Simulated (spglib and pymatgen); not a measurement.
RbGeBiS₄: one structure

```
CELL_PARAMETERS angstrom
      6.71937     0.00000     0.00000
      0.00000     6.95946     0.00000
     -5.71459     0.00000    17.37490
ATOMIC_POSITIONS crystal
  Rb 0.71303 0.25695 0.96510
  Rb 0.28697 0.74305 0.03490
  Rb 0.28697 0.75695 0.53490
  Rb 0.71303 0.24305 0.46510
  Ge 0.79494 0.72965 0.84102
  Ge 0.20506 0.27035 0.15898
  Ge 0.20506 0.22965 0.65898
  Ge 0.79494 0.77035 0.34102
  Bi 0.76146 0.31118 0.72182
  Bi 0.23854 0.68882 0.27818
  Bi 0.23854 0.81118 0.77818
  Bi 0.76146 0.18882 0.22182
  S  0.01363 0.01660 0.36563
  S  0.98637 0.98340 0.63437
  S  0.98637 0.51660 0.13437
  S  0.01363 0.48340 0.86563
  S  0.41653 0.26102 0.58746
  S  0.58347 0.73898 0.41254
  S  0.58347 0.76102 0.91254
  S  0.41653 0.23898 0.08746
  S  0.99888 0.51032 0.35353
  S  0.00112 0.48968 0.64647
  S  0.00112 0.01032 0.14647
  S  0.99888 0.98968 0.85353
  S  0.59022 0.83066 0.21912
  S  0.40978 0.16934 0.78088
  S  0.40978 0.33066 0.28088
  S  0.59022 0.66934 0.71912
```

Question: Give it as an XYZ file.

Answer: 
```xyz
28
Lattice="6.7194 0.0000 0.0000 0.0000 6.9595 0.0000 -5.7146 0.0000 17.3749" Properties=species:S:1:pos:R:3 pbc="T T T"
Rb    -0.7240     1.7882    16.7685
Rb     1.7288     5.1712     0.6064
Rb    -1.1285     5.2680     9.2938
Rb     2.1333     1.6915     8.0811
Ge     0.5354     5.0780    14.6126
Ge     0.4694     1.8815     2.7623
Ge    -2.3879     1.5982    11.4497
Ge     3.3927     5.3612     5.9252
Bi     0.9916     2.1656    12.5416
Bi     0.0132     4.7938     4.8334
Bi    -2.8441     5.6454    13.5208
Bi     3.8489     1.3141     3.8541
S     -1.9978     0.1155     6.3528
S      3.0026     6.8439    11.0221
S      5.8599     3.5953     2.3347
S     -4.8551     3.3642    15.0402
S     -0.5583     1.8166    10.2071
S      1.5631     5.1429     7.1678
S     -1.2942     5.2963    15.8553
S      2.2990     1.6632     1.5196
S      4.6916     3.5516     6.1425
S     -3.6868     3.4079    11.2324
S     -0.8295     0.0718     2.5449
S      1.8343     6.8876    14.8300
S      2.7137     5.7809     3.8072
S     -1.7089     1.1785    13.5677
S      1.1483     2.3012     4.8803
S     -0.1436     4.6582    12.4946
```

Coordinates from mp-559227 of the Materials Project (computed, not measured). By spglib and pymatgen, symprec 0.01 Å.
